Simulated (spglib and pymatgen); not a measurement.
Space group Pnnm (No. 58); a = 9.4031 Å, b = 13.6095 Å, c = 4.4790 Å, α = 90.00°, β = 90.00°, γ = 90.00°

| atom | site | symmetry | x | y | z |
|---|---|---|---|---|---|
| Ca | 4g | ..m | 0.0070 | 0.8133 | 0.0000 |
| Ca | 2c | ..2/m | 0.0000 | 0.5000 | 0.0000 |
| Ge | 4g | ..m | 0.3396 | 0.1836 | 0.0000 |
| Au | 4g | ..m | 0.2089 | 0.0018 | 0.0000 |
| Au | 4g | ..m | 0.2768 | 0.3659 | 0.0000 |
| Au | 4g | ..m | 0.2368 | 0.1335 | 0.5000 |
| Au | 4g | ..m | 0.6003 | 0.1586 | 0.0000 |
| Au | 2b | ..2/m | 0.0000 | 0.0000 | 0.5000 |

Problem. List the spots of the zero-order Laue zone for the beam along [101].

Solution. one of each Friedel pair, out to 0.62 1/Å (kinematic intensities, thin crystal, no double diffraction; above 0.5 % of the strongest):

```tsv
hkl	g (1/Å)	d (Å)	I (%)
020	0.147	6.805	0.9
1 0 -1	0.247	4.044	5.1
040	0.294	3.402	7.4
1 4 -1	0.384	2.603	4.5
1 -4 -1	0.384	2.603	4.5
060	0.441	2.268	100
1 5 -1	0.443	2.258	1.0
1 -5 -1	0.443	2.258	1.0
2 0 -2	0.495	2.022	12
1 6 -1	0.505	1.978	2.9
1 -6 -1	0.505	1.978	2.9
2 4 -2	0.575	1.738	9.4
2 -4 -2	0.575	1.738	9.4
080	0.588	1.701	24
2 5 -2	0.616	1.623	0.9
2 -5 -2	0.616	1.623	0.9
```

The structure is the DFT-relaxed one (GGA, GGA+U or r2SCAN) of Materials Project entry mp-1214045. By spglib and pymatgen, symprec 0.01 Å.
